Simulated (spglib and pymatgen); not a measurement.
Simulated powder pattern, Cu Kα1, λ = 1.54056 Å (kinematic, ideal powder, no thermal factors, no anomalous dispersion; the 14 strongest lines at most, above 1 %, up to 2θ = 90°):

```
2θ (°)  I/Imax (%)
------  ----------
17.42          100
27.97           26
30.89           53
31.57          100
36.29           34
42.16           14
42.68           17
44.76           76
45.26           37
55.80           39
73.48           17
74.58           17
74.94           16
83.23           25
```

Problem. Pick the candidate that matches the pattern.
A. LiNdSe2, I4₁/amd, origin choice 1 (No. 141), a = b = 5.8574 Å, c = 11.8086 Å, α = β = γ = 90.00°
B. Dy4MnSe7, Cm (No. 8), a = 13.0776 Å, b = 3.9485 Å, c = 11.9950 Å, α = γ = 90.00°, β = 104.99°
C. LiTbSe2, I4₁/amd, origin choice 1 (No. 141), a = b = 5.6864 Å, c = 11.5829 Å, α = β = γ = 90.00°
D. LiDySe2, I4₁/amd, origin choice 1 (No. 141), a = b = 5.6624 Å, c = 11.5679 Å, α = β = γ = 90.00°

Solution. D, LiDySe2, I4₁/amd, origin choice 1 (No. 141), a = b = 5.6624 Å, c = 11.5679 Å, α = β = γ = 90.00°

Other candidates: LiTbSe2, DFT-relaxed, Materials Project mp-38695; LiNdSe2, DFT-relaxed, Materials Project mp-37605; Dy4MnSe7, DFT-relaxed, Materials Project mp-1225351.

Coordinates from mp-35717 of the Materials Project (computed, not measured). By spglib and pymatgen, symprec 0.01 Å.
